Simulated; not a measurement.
Unnamed-code run on NaCl (Fm-3m, 2 atoms in the cell): self-consistent single point.

Level of theory: HSE06, default PAW files made with PBE (plane waves; the unnamed code).

```xyz
2
Lattice="0.0000 2.7941 2.7941 2.7941 0.0000 2.7941 2.7941 2.7941 0.0000" Properties=species:S:1:pos:R:3 pbc="T T T"
Na     0.0000     0.0000     0.0000
Cl     2.7941     2.7941     2.7941
```

Reference input (self-consistent single point, DFT, HSE06, plane waves, default PAW files made with PBE): basis.ecutwfc = 420 eV; kpoints.mp_grid.grid = 7 7 7; hamiltonian.xc = hse06; hamiltonian.pseudopotentials = {kind: paw} (the program's default PAW files); scf.occupations.method = fixed. This run's input differs from it in these lines:

```diff
@@ -17,2 +17,3 @@
   occupations: { method: fixed }
+  exx: { singularity: regularized }
 output:
```

Log, with long lists cut:

```
   [... inner SCF lines left out ...]
SCF 1 stopped early in 2 iterations: F = -2569.541599 eV  dr2 = 1.49e-6
Functional: x = pbe(κ = 0.804, μ = 0.2195149727645171) + 0.25 (exact − pbe) at short range (hse, ω = 0.20786987370883472 Å⁻¹), c = pbe(β = 0.06672455060314922); HSE06 as pw.x's `hse` composes it (authors' and Libxc's form: `xc: wpbeh`)
Exchange kernel: α = 0.2500, screened, ω = 0.2079 Å⁻¹, Gygi–Baldereschi correction, v(0) = 1046.9322 eV·Å³, q-mesh 7×7×7, nearest image of the exchange supercell L = 27.66 Å, pair-density grid 15×15×15, without the augmentation charges, whose [...]
SCF 2 stopped early in 5 iterations: F = -2570.494223 eV  dr2 = 8.65e-7
hybrid outer 1: dexx = +1.773e-3 eV, tail = 7.89e-6 eV
Exchange kernel: α = 0.2500, screened, ω = 0.2079 Å⁻¹, Gygi–Baldereschi correction, v(0) = 1046.9322 eV·Å³, q-mesh 7×7×7, nearest image of the exchange supercell L = 27.66 Å, pair-density grid 15×15×15, without the augmentation charges, whose [...]
SCF 3 converged in 3 iterations: F = -2570.494170 eV  dr2 = 6.98e-9
hybrid outer 2: dexx = +6.345e-8 eV, tail = 1.54e-8 eV, Δε = 2.64e-3 eV (about 1.78e-4 eV left of the loop's levels)
hybrid SCF converged: 2 outer / 8 inner (+2 warm-up), last move |dexx| = 6.34e-8 eV, tail = 1.54e-8 eV
Stability not checked (fock_operator)
Free energy (F): -2570.494170 eV
Frozen-core exchange: fock
Internal energy: -2570.494170 eV  (E = F + TS)
E sigma→0 (E₀):  -2570.494170 eV
Fermi energy:    0.325235 eV
--- Forces (eV/Å), atoms counted from 1 ---
  atom   1  Na     0.00000000    -0.00000000    -0.00000000
  atom   2  Cl     0.00000000    -0.00000000     0.00000000
--- Stress (GPa, compression-positive) ---
        0.945982       0.000000       0.000000
        0.000000       0.945982      -0.000000
        0.000000      -0.000000       0.945982
  P = ⅓ Tr σ = 0.9460 GPa (9.460 kbar)
  The stress holds the Pulay correction. Without it, at fixed plane waves, as pw.x and ABINIT print it: P = 0.9437 GPa
```

The run converged, with 10 iterations in all over 3 SCF loops. Against the reference run the pressure stays at 0.95 GPa and the gap on the mesh stays at 6.599 eV.

The starting cell comes from a database of computed structures (which also holds hypothetical and non-ambient phases and stackings), without a prior relaxation at this level. The unnamed code's pressure includes its estimate of the finite-basis (Pulay) stress.

Cost on one core of a shared machine: roughly 40 s.

Keys are those of the unnamed code.
